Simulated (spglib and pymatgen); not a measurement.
Film: Ho(FeB)2, I4/mmm (No. 139), a = b = 3.4580 Å, c = 9.6378 Å, α = β = γ = 90.00°.

Substrate: SrTiO3, Pm-3m (No. 221), a = b = c = 3.9127 Å, α = β = γ = 90.00°; face (001).

Q: How well do low-index faces of Ho(FeB)2 match SrTiO3 (001)? Give a small common cell within about 3 % in length and 1 % in angle.

A: Several could match; the one computed here: lattice matching after Zur and McGill, cells up to 250 Å², about 3 % in length and 1 % in angle, strain as put on the film; geometry alone, chemistry at the interface ignored.

| film face | film meshes | substrate meshes | area (Å²) | side 1 (Å) | side 2 (Å) | angle (°) | strain 1 (%) | strain 2 (%) |
|---|---|---|---|---|---|---|---|---|
| (001) | 5 | 4 | 61.2 | 7.83 | 7.83 | 90.0 | +1.2 | +1.2 |
| (100) | none | – | – | – | – | – | – | – |
| (110) | 5 | 8 | 122.5 | 5.53 | 22.13 | 90.0 | +2.4 | +1.5 |
| (101) | 5 | 6 | 91.9 | 5.53 | 16.60 | 90.0 | +2.4 | +1.3 |

SrTiO3: Coordinates from mp-5229 of the Materials Project (computed, not measured).

Coordinates from mp-571500 of the Materials Project (computed, not measured). By spglib and pymatgen, symprec 0.01 Å.
